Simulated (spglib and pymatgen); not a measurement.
```
CELL_PARAMETERS angstrom
      5.51817     0.00000     0.00000
     -2.75908     4.77888     0.00000
      0.00000     0.00000     4.39656
ATOMIC_POSITIONS crystal
  Re 0.16442 0.32884 0.25000
  Re 0.83558 0.67116 0.75000
  Re 0.83558 0.16442 0.75000
  Re 0.16442 0.83558 0.25000
  Re 0.67116 0.83558 0.25000
  Re 0.32884 0.16442 0.75000
  Ru 0.33333 0.66667 0.75000
  Ru 0.66667 0.33333 0.25000
```

Question: Convert this structure to an XYZ file.

Answer: 
```xyz
8
Lattice="5.5182 0.0000 0.0000 -2.7591 4.7789 0.0000 0.0000 0.0000 4.3966" Properties=species:S:1:pos:R:3 pbc="T T T"
Re     0.0000     1.5715     1.0991
Re     2.7591     3.2074     3.2974
Re     4.1572     0.7857     3.2974
Re    -1.3981     3.9931     1.0991
Re     1.3981     3.9931     1.0991
Re     1.3609     0.7857     3.2974
Ru     0.0000     3.1859     3.2974
Ru     2.7591     1.5930     1.0991
```

Coordinates from mp-974625 of the Materials Project (computed, not measured). Worked out with spglib and pymatgen to 0.01 Å.
